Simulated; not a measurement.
Convergence study of the plane-wave cutoff for AlB₂ (P6mm, 3 atoms in the cell)

```yaml
crystal:
  lattice:
    - [1.50049, -2.59892, 0.00000]
    - [1.50049, 2.59892, 0.00000]
    - [0.00000, 0.00000, 3.25022]
  atoms:
    - { symbol: Al, position: [0.00000, 0.00000, 0.01538] }
    - { symbol: B, position: [0.33333, 0.66667, 0.50000] }
    - { symbol: B, position: [0.66667, 0.33333, 0.50000] }
```

Method: PBEsol, default PAW files made with PBE (plane waves).

Base settings: basis.ecutwfc = 420 eV; kpoints.mp_grid.grid = 13 13 10; hamiltonian.xc = pbesol; hamiltonian.pseudopotentials = {kind: paw} (the program's default PAW files); scf.occupations.method = gaussian; scf.occupations.width = 0.1 eV.

The second cell is the first with its lattice scaled by 0.98.

The mesh stays at the base's, so the ladder's end is converged at best in this setting alone.

The first pressure column holds the program's estimate of the finite-basis (Pulay) stress, which hides part of the cutoff error; the other is without it.

Only quantities that move along the ladder and can be compared are tabulated.

The count of work is k-points × plane waves × bands × iterations; it is no time. 

The starting cell has typed, rounded lattice constants, without a prior relaxation at this level. Its lattice was rescaled by up to half a per cent. One atom was moved a little off its site on purpose.

```tsv
basis.ecutwfc	free energy less the last step's (meV/atom)	energy of the compressed cell less the first (meV/atom)	pressure (GPa)	pressure without the Pulay estimate (GPa)	largest difference of a force vector from the last step's (eV/Å)	count of work / last
145 eV	1394.66	124.77	32.27	-26.47	0.399	0.045
170 eV	769.50	74.99	14.56	-22.47	0.312	0.065
190 eV	512.27	37.59	5.12	-18.35	0.108	0.077
210 eV	349.12	30.05	3.55	-14.55	0.033	0.087
230 eV	232.72	27.82	2.85	-11.20	0.072	0.11
250 eV	153.96	25.05	1.75	-8.47	0.056	0.11
295 eV	53.78	23.45	1.43	-3.81	0.008	0.16
335 eV	17.35	22.00	0.83	-1.32	0.015	0.19
380 eV	4.67	21.01	0.56	-0.10	0.002	0.22
420 eV	1.38	21.05	0.58	0.34	0.000	0.26
460 eV	0.45	21.07	0.58	0.53	0.000	0.30
505 eV	0.32	21.05	0.57	0.57	0.000	0.35
565 eV	0.28	21.04	0.57	0.56	0.000	0.41
630 eV	0.20	21.03	0.57	0.56	0.000	0.48
735 eV	0.06	21.02	0.56	0.56	0.000	0.62
840 eV	0.02	21.02	0.56	0.56	0.000	0.76
1010 eV	0.00	21.02	0.56	0.56	0.000	1.0
```

Coarsest basis.ecutwfc that holds the energy of the compressed cell less the first within 0.5 meV/atom of the last step, with all finer ones: 380 eV, at 0.22 of the last step's count of work; the step before is off by 0.98 meV/atom.

Coarsest basis.ecutwfc that holds the forces within 0.02 eV/Å of the last step, with all finer ones: 295 eV, at 0.16 of the last step's count of work; the step before is off by 0.056 eV/Å.

Coarsest basis.ecutwfc that holds the pressure without the Pulay estimate within 0.2 GPa of the last step, with all finer ones: 460 eV, at 0.30 of the last step's count of work; the step before is off by 0.22 GPa.

The energy difference between the two cells stays within 1 meV/atom of the last step's from 335 eV on, the total only from 460 eV on: much of the error is common to both cells and cancels.

At the lowest cutoff the pressure without the Pulay estimate lies 27.0 GPa under the last step's, the usual sign of Pulay stress in an incomplete plane-wave basis.

Keys are those of the program.
